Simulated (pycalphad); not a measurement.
All values are pycalphad results on the COST 507 light-alloy database (1999) (1 atm), not direct measurements. The data set is of 1999 and partly superseded. Amounts are mole fractions of atoms.

Problem. Give the equilibrium state of Zn-9.707Sn (wt.%) at 97 °C.

Solution. 
```
T = 370.00 K, P = 101325 Pa, N = 1 mol of atoms
G = -15808 J/mol, H = 1857 J/mol, S = 47.74 J/(mol K)  (SER reference)
chemical potentials (J/mol): Zn -15609, Sn -19165
phase             fraction      x(Zn)      x(Sn)
HCP_ZN              0.9440     1.0000   3.46e-05
BCT_A5              0.0560     0.0030     0.9970
```

Problem. Give the equilibrium state of Zn-9.707Sn (wt.%) at 357 °C.

Solution. hcp (Zn), fraction 0.856, with 0.38 Sn wt.%; liquid, fraction 0.144, with 52.1 Sn wt.%.

HCP_ZN is hcp (Zn); BCT_A5 is bct (Sn).
